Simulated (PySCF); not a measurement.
Gas-phase reaction: 2 Si2H5 + 3 SiF2 → 6 SiHF + SiH4

Method: PySCF energies plus ideal-gas RRHO corrections (1 bar). † marks an energy on the PBE0/def2-TZVP geometry and frequencies. CCSD(T) freezes the core. Open shells (unrestricted): Si2H5 (multiplicity 2); the rest are closed-shell singlets. B3LYP is the form with VWN-RPA correlation. Si2H5, SiHF: computed as isolated molecules; such fragments, hydroxides, amides, oligomers or adducts are transient or little studied in the gas. CCSD(T) isn't extrapolated to the basis-set limit; its ΔH°(298 K) is 507.4 kJ in def2-SVP and 529.0 kJ in def2-TZVPP. The harmonic model lacks anharmonicity and excited electronic states, which grow with temperature; levels with a mode under 35 cm⁻¹ are left out. Internal rotation in Si2H5 is treated as a harmonic vibration of one conformer, which makes the entropy rough.

ΔH° and ΔS° at 298 K: B3LYP/def2-TZVP† 514 kJ, 284 J/K; BLYP/def2-TZVP† 484 kJ, 284 J/K; CCSD(T)/def2-TZVPP† 529 kJ, 284 J/K.

With the heat capacities included, give log10 K (1 bar) at 500, 800, 1000, 1400, 1800 K from B3LYP/def2-TZVP†, BLYP/def2-TZVP†, CCSD(T)/def2-TZVPP†.


```json
[
 {"T (K)": "500", "B3LYP/def2-TZVP†": "-38.9", "BLYP/def2-TZVP†": "-35.8", "CCSD(T)/def2-TZVPP†": "-40.5"},
 {"T (K)": "800", "B3LYP/def2-TZVP†": "-19.1", "BLYP/def2-TZVP†": "-17.2", "CCSD(T)/def2-TZVPP†": "-20.1"},
 {"T (K)": "1000", "B3LYP/def2-TZVP†": "-12.6", "BLYP/def2-TZVP†": "-11.1", "CCSD(T)/def2-TZVPP†": "-13.4"},
 {"T (K)": "1400", "B3LYP/def2-TZVP†": "-5.3", "BLYP/def2-TZVP†": "-4.2", "CCSD(T)/def2-TZVPP†": "-5.9"},
 {"T (K)": "1800", "B3LYP/def2-TZVP†": "-1.3", "BLYP/def2-TZVP†": "-0.5", "CCSD(T)/def2-TZVPP†": "-1.8"}
]
```
